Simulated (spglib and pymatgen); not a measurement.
Space group Fm-3m (No. 225); a = b = c = 11.4118 Å, α = β = γ = 90.00°

| atom | site | symmetry | x | y | z |
|---|---|---|---|---|---|
| Ti | 24e | 4m.m | 0.0000 | 0.0000 | 0.1973 |
| Ni | 32f | .3m | 0.3822 | 0.3822 | 0.3822 |
| Ni | 32f | .3m | 0.1651 | 0.1651 | 0.1651 |
| Ge | 24d | m.mm | 0.0000 | 0.2500 | 0.2500 |
| Ge | 4b | m-3m | 0.5000 | 0.5000 | 0.5000 |

Primitive lattice vectors (Å):
```
0.0000  5.7059  5.7059
5.7059  0.0000  5.7059
5.7059  5.7059  0.0000
```

**Question.** Compute the reciprocal basis b1, b2, b3 (a_i·b_j = 2π δ_ij).

**Answer.** rows in 1/Å:
```
-0.5506   0.5506   0.5506
 0.5506  -0.5506   0.5506
 0.5506   0.5506  -0.5506
```

Zone volume 0.6676 Å⁻³.

**Question.** Reduce the Γ-centred 6×6×6 Monkhorst–Pack mesh by symmetry and time reversal: how many points are left?

**Answer.** 16 of 216.

The structure is the DFT-relaxed one (GGA, GGA+U or r2SCAN) of Materials Project entry mp-582759. (spglib and pymatgen; tolerance 0.01 Å.)
